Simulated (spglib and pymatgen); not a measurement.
The cell below is in an arbitrary setting: basis, origin, orientation and order of atoms are not standard.

```cif
data_Ba2NdO6Sb
_chemical_formula_sum 'Ba2 Nd1 O6 Sb1'
_space_group_name_H-M_alt 'P 1'
_space_group_IT_number 1
_cell_length_a 10.57530
_cell_length_b 6.11480
_cell_length_c 10.57529
_cell_angle_alpha 30.148
_cell_angle_beta 33.764
_cell_angle_gamma 55.039
loop_
_space_group_symop_operation_xyz
  'x, y, z'
loop_
_atom_site_label
_atom_site_type_symbol
_atom_site_fract_x
_atom_site_fract_y
_atom_site_fract_z
_atom_site_occupancy
Ba1 Ba 0.23790 0.04224 0.51729 1
Ba2 Ba 0.73602 0.54037 0.51729 1
Nd1 Nd 0.98696 0.79131 0.51729 1
O1 O 0.21594 0.44286 0.59562 1
O2 O 0.75798 0.13976 0.43896 1
O3 O 0.25708 0.98310 0.01819 1
O4 O 0.67965 0.98490 0.09472 1
O5 O 0.71684 0.59952 0.01639 1
O6 O 0.29427 0.59772 0.93986 1
Sb1 Sb 0.48696 0.29131 0.51729 1
```

### Question
Find the space group, the conventional cell and the occupied Wyckoff positions.

### Answer
Trigonal, point group -3, Pearson symbol hR10; the primitive cell holds 10 atoms. Sites, in one of the equivalent choices of origin:

Space group R-3, hexagonal axes (No. 148); a = 6.1422 Å, b = 6.1422 Å, c = 14.9445 Å, α = 90.00°, β = 90.00°, γ = 120.00°

```json
[
 {"atom": "Ba", "site": "6c", "symmetry": "3.", "x": "0.0000", "y": "0.0000", "z": "0.2509"},
 {"atom": "Nd", "site": "3a", "symmetry": "-3.", "x": "0.0000", "y": "0.0000", "z": "0.0000"},
 {"atom": "Sb", "site": "3b", "symmetry": "-3.", "x": "0.0000", "y": "0.0000", "z": "0.5000"},
 {"atom": "O", "site": "18f", "symmetry": "1", "x": "0.2186", "y": "0.3588", "z": "0.0887"}
]
```

Structure: Materials Project mp-6122, relaxed with DFT. Analysis: spglib and pymatgen, 0.01 Å.
